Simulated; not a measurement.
This concerns the energy of one form of BeSe over another. The value is E(A) − E(B), in meV per atom.

A: BeSe (wurtzite, P6₃mc), 4 atoms in the cell; this is a structure built by hand that this text hasn't matched to a measured one, k-point mesh 12×12×6 on the run's own vectors.
```
CELL_PARAMETERS angstrom
      3.65012     0.00000     0.00000
     -1.82506     3.16110     0.00000
      0.00000     0.00000     6.01946
ATOMIC_POSITIONS crystal
  Be 0.33333 0.66667 0.99949
  Se 0.66667 0.33333 0.12551
  Be 0.66667 0.33333 0.49949
  Se 0.33333 0.66667 0.62551
```

B: BeSe (zinc blende, F-43m), 2 atoms in the cell, k-point mesh 12×12×12 on the run's own vectors.
```
BeSe
1.0
    0.00000     2.58880     2.58880
    2.58880     0.00000     2.58880
    2.58880     2.58880     0.00000
Be Se
1 1
Direct
  0.00000   0.00000   0.00000
  0.25000   0.25000   0.25000
```

Computed with an electronic-structure code (plane waves, PAW), its PAW set soft_1, cutoff 420 eV. The structures are at rest with PBE; other levels are single points on them. HSE06 runs on coarser k-point meshes, mended by the PBE difference between the two meshes. Neutral cells; Fermi-Dirac smearing of at most 0.05 eV in the solids, energies taken to zero width. The lattices are those relaxed with PBE, so at other levels the solids can be strained. A dispersion term (D3(BJ), or D4 for r2SCAN) was computed beside these levels and is taken off wherever the name lacks it. Nuclei at rest; no vibrational terms.

### Question
Predict the value from HSE06.

### Answer
7 meV/atom for A less B, so BeSe (zinc blende, F-43m) (B) lies lower.

The program is a code for electronic structure.
